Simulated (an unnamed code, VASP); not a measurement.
# Ir (Iridium): VASP beside the unnamed code, part 2 of 2

Aim: how closely do two programs agree when they are given the same cell, functional and k mesh?

VASP 6.6.1 and the unnamed code.

So far: The structure; VASP: relaxation of cell and atoms, r2SCAN with rVV10.

### 3. The unnamed code: relaxation of cell and atoms, r2SCAN with rVV10

Level of this step: the unnamed code beside VASP: Kohn-Sham DFT, plane waves, r2SCAN with rVV10 (unnamed code).

The unnamed code runs on its default PAW (the set named soft_2) files.

The same cell, functional, mesh and smearing now go to the unnamed code, which takes its cutoff from its data sets.

input.yaml reads:

```yaml
crystal:
  lattice:
    - [0.0, 1.9197, 1.9197]
    - [1.9197, 0.0, 1.9197]
    - [1.9197, 1.9197, 0.0]
  atoms:
    - { symbol: Ir, position: [0.0, 0.0, 0.0] }
hamiltonian:
  xc: r2scan
  pseudopotentials: { kind: paw }
  dispersion: rvv10
kpoints:
  mp_grid: { grid: [12, 12, 12] }
scf:
  occupations: { method: methfessel_paxton, width: 0.1 }
relax:
  f_tol: 0.01
  max_steps: 60
  cell: { stress_tol: 0.05 }
output:
  forces: true
  stress: true
```

Command:

```
$ dft run input.yaml --threads 4 --pin off --max-ram 9216MiB --backend cpu --events-out ev --progress --plain --runs-dir out
```

Numbers of over 12 decimals in the logs are rounded to 6 here.

What it wrote:

```text
Engine: dft, aarch64-unknown-linux-gnu
Pseudopotentials: kind: paw
Pseudopotential: Ir, paw, valence charge 17, recommended cutoff 500 eV (meta_gga), Ir.paw
Functional definition: r2SCAN+rVV10
  parameter k0 = 0.174
  parameter k1 = 0.065
  parameter a1 = 4.9479
  exchange = r2scan_x(k0 = k0, k1 = k1, a1 = a1)
  correlation = r2scan_c + rvv10(11.95, 0.0093)
Crystal: 1 atoms, lattice volume = 14.149 Å³
Basis set: ecut = 500 eV, 339 PW (Γ), exchange–correlation on 96×96×96 points (64 copies of the dense FFT grid, shifted against one another)
Bands: 13, of which v1, the nominal top of the filled ones, is band 9 counted from 1 (8 counted from 0)
Symmetry: 48 space group operations
Space group: Fm-3m (ITA 225), of the structure as read, at distance tolerance 2.4e-5 Å
k-points: 72 of 1728
Non-local potential: Ir, projectors of the file, l = 0: 3, l = 1: 2, l = 2: 2, l = 3: 1
PAW form: soft (Blöchl's): semilocal exchange-correlation on the pseudo side does not see the compensation charge
rVV10 density: all electrons in the spheres
PAW frozen core: Ir, regenerated for the run's functional (the file was generated under x = pbe(κ = 0.804, μ = 0.219515), c = pbe(β = 0.066725))
PAW one-centre angular grid: Ir, 590 points (default); XC on 160 Gauss nodes
Initial density: superposition of atomic densities (neutral atoms: chi_scale 0, normalization atom), corrected by the library's trained network
Initial wavefunctions: pseudopotential atomic-orbital guess
Functional: x = r2scan, c = r2scan + rvv10(b = 11.95, C = 0.0093); τ floored in thin density (d = 2e-4 eV/Å³)
SCF iter   1: F=—  HF=-11945.851729 eV  |F-HF|=—  |Δ(HF+E_count)|=         —  Δρ=9.65e-3  dr2=4.55e-3  dr2_τ=3.47e-2  ethr=1.77e-3  ⟨swp⟩=5.1  Hψ=5409  notcnv=0
preconditioner: auto → none  [insulator: Δε(μ)=0.128 eV  Ē_g=14.939 eV  σ=0.100 eV  W_gap=0.69  n_scr=0 (ndim 8)  ℏωp=29.6 eV  f_vac=0.000  D(μ)=0.40/eV (n_scr^D=0)  ε∞_Penn≈4.9]
SCF iter   2: F=—  HF=-11945.878839 eV  |F-HF|=—  |Δ(HF+E_count)|=   2.71e-2  S|Δr|=    0.00e0  Δρ=4.71e-3  dr2=7.38e-4  dr2_τ=2.81e-4  ethr=2.68e-5  ⟨swp⟩=2.0  Hψ=2130  notcnv=0  defer=30
SCF iter   3: F=—  HF=-11945.879489 eV  |F-HF|=—  |Δ(HF+E_count)|=   6.49e-4  S|Δr|=    0.00e0  Δρ=9.25e-4  dr2=2.44e-5  dr2_τ=1.90e-5  ethr=4.34e-6  ⟨swp⟩=2.2  Hψ=1148  notcnv=0  defer=30
SCF iter   4: F=—  HF=-11945.879528 eV  |F-HF|=—  |Δ(HF+E_count)|=   3.96e-5  S|Δr|=    0.00e0  Δρ=1.05e-4  dr2=4.69e-7  dr2_τ=9.00e-8  ethr=1.44e-7  ⟨swp⟩=2.3  Hψ=1362  notcnv=0  defer=30
SCF iter   5: F=-11945.879529 eV  HF=-11945.879529 eV  |F-HF|=1.26e-8  |Δ(HF+E_count)|=   9.21e-7  S|Δr|=    0.00e0  Δρ=2.59e-5  dr2=6.21e-8  dr2_τ=1.06e-8  ethr=5.88e-10  ⟨swp⟩=4.9  Hψ=3312  notcnv=0
SCF 1 converged in 5 iterations: F = -11945.879529 eV  dr2 = 6.21e-8
  greatest PAW one-centre occupation: 1.000 electrons in one spin orbital (limit 2), on the Ir atom at site 0 (counted from 0), in its partial waves of l = 0
relax step   1: F+E_penalty+E_count = -11945.87952904 eV  Δ(F+E_penalty+E_count) = +0.000e0 eV  max|allowed force component| = 0.000e0 eV/Å  Δτ_max = 0.0000 Å  P = -2.358 GPa  Ω = 14.149 Å³  (5 SCF iters, dr2 threshold 1.00e-7 eV, accepted)
[...]
relax step   2: F+E_penalty+E_count = -11945.87806203 eV  Δ(F+E_penalty+E_count) = +1.467e-3 eV  max|allowed force component| = 0.000e0 eV/Å  Δτ_max = 0.0000 Å  P = +4.628 GPa  Ω = 13.903 Å³  energy of the carried Pulay correction = +1.841e-4 eV  (6 SCF iters, dr2 threshold 1.00e-7 eV, rejected (line search))
[...]
relax step   3: F+E_penalty+E_count = -11945.88022911 eV  Δ(F+E_penalty+E_count) = -7.001e-4 eV  max|allowed force component| = 0.000e0 eV/Å  Δτ_max = 0.0000 Å  P = -0.055 GPa  Ω = 14.065 Å³  energy of the carried Pulay correction = +6.249e-5 eV  (10 SCF iters, accepted)
[...]
relax step   4: F+E_penalty+E_count = -11945.88023095 eV  Δ(F+E_penalty+E_count) = -1.838e-6 eV  max|allowed force component| = 0.000e0 eV/Å  Δτ_max = 0.0000 Å  P = +0.001 GPa  Ω = 14.063 Å³  energy of the carried Pulay correction = +6.399e-5 eV  (2 SCF iters, dr2 threshold 7.66e-9 eV, accepted)
[...]
relax step   5: F+E_penalty+E_count = -11945.88017881 eV  Δ(F+E_penalty+E_count) = +5.214e-5 eV  max|allowed force component| = 0.000e0 eV/Å  Δτ_max = 0.0000 Å  P = -0.002 GPa  Ω = 14.063 Å³  stress off target by 2.23e-3 GPa  SCF on the basis re-selected at this cell (its energy is not comparable with the rows above)  (4 SCF iters)
basis re-selected at this cell: Δ(F+E_penalty+E_count) = +5.214e-5 eV, ΔP = -0.003 GPa vs the last step (what re-selecting the basis moved, of the pressure what is left beyond the Pulay correction that the steps carried, after the strain that the cell walked since its last selection, with what the two solves' SCF thresholds leave and, on support functions, any second-order correction that the steps lacked; it is no measure of the basis error at this ecutwfc). This SCF's stress stands 2.23e-3 GPa from its target on what of the cell is left free (relax.cell.stress_tol is 5.00e-2 GPa) and its largest allowed force component is 0.00e0 eV/Å (relax.f_tol is 1.00e-2 eV/Å): [rest of the remark cut]
SCF converged after 4 iterations
Stability not checked: this state was not tested for a lower state beside it, because cold or Methfessel-Paxton smearing, or corrected tetrahedra, fill the levels in a way that the test cannot read (fill_not_monotonic; see scf.lower_state_search)
Free energy (F): -11945.880179 eV
Harris-Foulkes:  -11945.880179 eV  (|F-HF|=3.09e-11)
Internal energy: -11945.881030 eV  (E = F + TS)
E sigma→0 (E₀):  -11945.880392 eV
Entropy (-TS):   0.000851 eV (0.851 meV/atom)
Fermi energy:    25.821104 eV
--- Per-component energies (eV) ---
  E_band       = -98.193833
  E_kinetic    = 623.707619
  E_local      = -1058.547995  (includes V_loc(G=0)·N_el)
  E_nonlocal   = 73.784848
  E_hartree    = 407.720689
  E_xc         = -252.785044
  E_vxc        = -333.696968  (∫ρ·V_xc dr)
  E_paw        = -9249.631797  (= ΣΔE_a)
  E_vpaw       = -239.600063  (= ΣTr[D̂ρ^β])
  E_aug_tail   = -0.000022  (compensation charges beyond the density's cutoff)
  E_vtau       = 20.717384  (kinetic-family band-sum trace: ∫τ·v_τ [+ j·A + Jᵃ·Aᵃ] dr)
  E_ewald      = -2489.812434
  E_core_change = -0.316894  (= ΣΔE_core)
  E_smearing   = 0.000851  (= −TS)
  E_closure    = 0.000000  (closes the sum)
  Σ components = -11945.880179   (vs F -11945.880179, Δ=0.00e0)
--- Forces (eV/Å), atoms counted from 1 ---
  atom   1  Ir    -0.00000000     0.00000000    -0.00000000
  max |Σ_I F_I| component: 2.14e-31 eV/Å
--- Stress (GPa, compression-positive) ---
       -0.002228      -0.000000       0.000000
       -0.000000      -0.002228      -0.000000
       -0.000000      -0.000000      -0.002228
  P = ⅓ Tr σ = -0.0022 GPa (-0.022 kbar)
--- Relaxed structure (4 steps of the walk, 3 accepted, 1 SCFs on fresh bases) ---
  F+E_penalty+E_count = -11945.88017881 eV   max|allowed force component| = 0.000e0 eV/Å   (the final SCF, on the basis selected at the relaxed cell)
  cell:  # Å, volume = 14.0630 Å³
    - [0, 1.915796, 1.915796]
    - [1.915796, 0, 1.915796]
    - [1.915796, 1.915796, 0]
  atoms:
    - { symbol: Ir, position: [0.0, 0.0, 0.0] }
```

Run time: 4.9 s. Hardware: 4 threads of Arm Neoverse V1, shared host; peak memory 0.36 GiB; 15 s of CPU time.

### 4. Differences

Known differences besides the PAW data sets themselves: VASP keeps PBE cores, the unnamed code makes them for the functional; both relaxations stop at a tolerance, which leaves soft axes loose, and VASP keeps its plane-wave basis; the data sets hold 17 valence electrons in the unnamed code (default PAW (the set named soft_2) files) and 9 in VASP; the cutoff is 500 eV in the unnamed code and 450 eV in VASP; the unnamed code adds a Pulay correction to the stress that steers its cell, VASP none. Total energies have different zeros and are not compared.

Compared:

```csv
quantity,unnamed code,VASP,difference
volume (Å³),14.06,14.21,-1.02 %
"edge a after relaxation, in the typed setting (Å)",2.709,2.719,-0.35 %
```

The walks stopped with 0.00 GPa left in the unnamed code and -0.01 GPa in VASP; each walk ends within a tolerance, so the volume difference is uncertain by about these residues over the bulk modulus, most in soft cells.

### 5. Results

| Quantity | Value |
| --- | --- |
| difference in volume (relaxation of cell and atoms, r2SCAN with rVV10) | -1.0 % |

**Reading.** The difference in volume is -1.0 % (relaxation of cell and atoms, r2SCAN with rVV10), within the 1.2 % picked in this series as the mark of a large difference, as far as the stopping tolerances let one tell. How closely two codes agree says nothing of how well the functional describes the real material.

[Lines on the potential files, build, host, timing and source positions are cut from VASP's logs without a mark.]

[Logs are printed without paths, hosts, clocks, repeated set-up lines and the standing remarks that a program may print on its own settings, such as how far it seeks lower states.]

[Hosts, paths, dates, database ids (printed as entryN), source tags and the programs' standing remarks are cut or masked in the printed files.]
